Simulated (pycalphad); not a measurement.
An equivalent pycalphad script:

```python
from pycalphad import Database, equilibrium, calculate, variables as v
import numpy as np
db = Database('COST507.tdb')
comps = ['AL', 'SN', 'VA']
phases = ['BCT_A5', 'FCC_A1', 'LIQUID']
eq = equilibrium(db, comps, phases, {v.X('SN'): 0.0075, v.T: np.arange(1100, 349, -20), v.P: 101325, v.N: 1}, output=['HM', 'SM'])
```

CALPHAD calculation (pycalphad, COST 507 light-alloy database (1999)), 1 atm. These are 1990s assessments: newer ones move some temperatures and phases. Amounts are mole fractions of atoms.

Results at three of the temperatures:

```
T = 1080.00 K, P = 101325 Pa, N = 1 mol of atoms
G = -49190 J/mol, H = 33626 J/mol, S = 76.68 J/(mol K)  (SER reference)
chemical potentials (J/mol): Al -48730, Sn -110059
phase             fraction      x(Al)      x(Sn)
LIQUID              1.0000     0.9925     0.0075
```

```
T = 1040.00 K, P = 101325 Pa, N = 1 mol of atoms
G = -46146 J/mol, H = 32357 J/mol, S = 75.48 J/(mol K)  (SER reference)
chemical potentials (J/mol): Al -45708, Sn -104112
phase             fraction      x(Al)      x(Sn)
LIQUID              1.0000     0.9925     0.0075
```

```
T = 520.00 K, P = 101325 Pa, N = 1 mol of atoms
G = -16513 J/mol, H = 5801 J/mol, S = 42.91 J/(mol K)  (SER reference)
chemical potentials (J/mol): Al -16420, Sn -28821
phase             fraction      x(Al)      x(Sn)
FCC_A1              0.9924     0.9999   5.58e-05
LIQUID              0.0076     0.0245     0.9755
```

Changes of the phase set, refined by bisection:

| T (K) | phases above | phases below |
|---|---|---|
| 928.7 | LIQUID | FCC_A1 + LIQUID |
| 501.9 | FCC_A1 + LIQUID | BCT_A5 + FCC_A1 |

FCC_A1 is fcc; BCT_A5 is bct (Sn).
